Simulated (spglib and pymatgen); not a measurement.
**Cs2PbN2(ClO3)2 in I4₁/amd**

Space group I4₁/amd, origin choice 1 (No. 141); a = 5.7682 Å, b = 5.7682 Å, c = 33.1681 Å, α = 90.00°, β = 90.00°, γ = 90.00°

```
atom  site  symmetry       x       y       z
----  ----  --------  ------  ------  ------
Cs      8e      2mm.  0.0000  0.0000  0.0728
Pb      4b      -4m2  0.0000  0.0000  0.5000
N       8e      2mm.  0.0000  0.0000  0.4021
Cl      8e      2mm.  0.0000  0.0000  0.2595
O      16h       .m.  0.3091  0.0000  0.1718
O       8e      2mm.  0.0000  0.0000  0.3644
```

Task: How many optical modes are there at Γ, of which symmetry, and which show in IR and Raman spectra?

Result: Point group 4/mmm, 26 atoms in the primitive cell, 78 modes. Γ = 6A1g + A2g + 7B1g + B2g + 12Eg + A1u + 7A2u + B1u + 6B2u + 12Eu. Acoustic: A2u + Eu. IR active: 6A2u + 11Eu. Raman active: 6A1g + 7B1g + B2g + 12Eg. Silent: A2g + A1u + B1u + 6B2u. (Labels as in phonopy's character tables, standard setting.)

Structure: Materials Project mp-1193131, relaxed with DFT. Worked out with spglib and pymatgen to 0.01 Å.
